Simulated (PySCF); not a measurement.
Gas-phase reaction: AgH ⇌ Ag + H

Method: PySCF energies (xtb for GFN2) plus ideal-gas RRHO corrections (1 bar). † marks an energy on the PBE0/def2-TZVP geometry and frequencies; other levels use their own. CCSD(T) freezes the core. Open shells (unrestricted): Ag (multiplicity 2), H (multiplicity 2); the rest are closed-shell singlets. GFN2 has no spin-polarisation term. Ag: scalar-relativistic def2 core potential, no spin-orbit coupling. CCSD(T) isn't extrapolated to the basis-set limit; its ΔH°(298 K) is 210.2 kJ in def2-SVP and 223.5 kJ in def2-TZVPP. The harmonic model lacks anharmonicity and excited electronic states, which grow with temperature; levels with a mode under 35 cm⁻¹ are left out. Warning, large T1 diagnostic: AgH (CCSD(T)/def2-SVP†, CCSD(T)/def2-TZVPP†).

ΔH° and ΔS° at 298 K: CCSD(T)/def2-SVP† 210 kJ, 83 J/K; CCSD(T)/def2-TZVPP† 223 kJ, 83 J/K; GFN2-xTB 507 kJ, 84 J/K.

Question: With the heat capacities included, give log10 K (1 bar) at 800, 1000, 1400, 1600, 2500 K from CCSD(T)/def2-SVP†, CCSD(T)/def2-TZVPP†, GFN2-xTB.

Answer: 
```tsv
T (K)	CCSD(T)/def2-SVP†	CCSD(T)/def2-TZVPP†	GFN2-xTB
800	-9.2	-10.0	-28.5
1000	-6.3	-7.0	-21.8
1400	-3.1	-3.6	-14.1
1600	-2.0	-2.5	-11.7
2500	0.6	0.3	-5.6
```
